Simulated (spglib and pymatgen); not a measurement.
Simulated powder pattern, Cu Kα, λ = 1.54184 Å (kinematic, ideal powder, no thermal factors, no anomalous dispersion; the 14 strongest lines at most, above 1 %, up to 2θ = 90°):

```json
[
 {"2θ (°)": "13.98", "I/Imax (%)": "14"},
 {"2θ (°)": "19.94", "I/Imax (%)": "24"},
 {"2θ (°)": "24.33", "I/Imax (%)": "21"},
 {"2θ (°)": "28.17", "I/Imax (%)": "32"},
 {"2θ (°)": "31.66", "I/Imax (%)": "74"},
 {"2θ (°)": "34.75", "I/Imax (%)": "100"},
 {"2θ (°)": "37.56", "I/Imax (%)": "24"},
 {"2θ (°)": "40.52", "I/Imax (%)": "24"},
 {"2θ (°)": "42.88", "I/Imax (%)": "14"},
 {"2θ (°)": "52.04", "I/Imax (%)": "20"},
 {"2θ (°)": "56.28", "I/Imax (%)": "28"},
 {"2θ (°)": "56.43", "I/Imax (%)": "15"},
 {"2θ (°)": "67.82", "I/Imax (%)": "14"},
 {"2θ (°)": "67.96", "I/Imax (%)": "18"}
]
```

Which structure gives this pattern?
A. GdMgNi4, F-43m (No. 216), a = b = c = 6.9629 Å, α = β = γ = 90.00°
B. GdMgGa, P-62m (No. 189), a = b = 7.3162 Å, c = 4.4524 Å, α = β = 90.00°, γ = 120.00°
C. TmMgGa, P-62m (No. 189), a = b = 7.1552 Å, c = 4.3732 Å, α = β = 90.00°, γ = 120.00°
D. HoMgGa, P-62m (No. 189), a = b = 7.1999 Å, c = 4.4051 Å, α = β = 90.00°, γ = 120.00°

B, GdMgGa, P-62m (No. 189), a = b = 7.3162 Å, c = 4.4524 Å, α = β = 90.00°, γ = 120.00°

Other candidates: TmMgGa, DFT-relaxed, Materials Project mp-11156; GdMgNi4, DFT-relaxed, Materials Project mp-977381; HoMgGa, DFT-relaxed, Materials Project mp-1205995.

Structure: Materials Project mp-574004, relaxed with DFT. By spglib and pymatgen, symprec 0.01 Å.
